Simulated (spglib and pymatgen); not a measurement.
## Tb(MnAl$_{2}$)$_{4}$: one structure

Tb(MnAl₂)₄: tetragonal, a = 8.7887 Å, b = 8.7887 Å, c = 5.1509 Å, α = 90.00°, β = 90.00°, γ = 90.00°.

Give the spacings of the planes (-1 0 3) and (311) and the angle between them.

d(-1 0 3) = 1.685 Å, d(311) = 2.446 Å, angle between normals 72.2°; both lie in the zone [-3 10 -1].

Give the spacings of the planes (-2 1 2) and (-2 2 1) and the angle between them.

d(-2 1 2) = 2.154 Å, d(-2 2 1) = 2.661 Å, angle between normals 28.7°; both lie in the zone [-3 -2 -2].

Compute d for (312) and (1 -2 1) and their interplanar angle.

d(312) = 1.889 Å, d(1 -2 1) = 3.125 Å, angle between normals 58.6°; both lie in the zone [5 -1 -7].

The structure is the DFT-relaxed one (GGA, GGA+U or r2SCAN) of Materials Project entry mp-1104796. By spglib and pymatgen, symprec 0.01 Å.
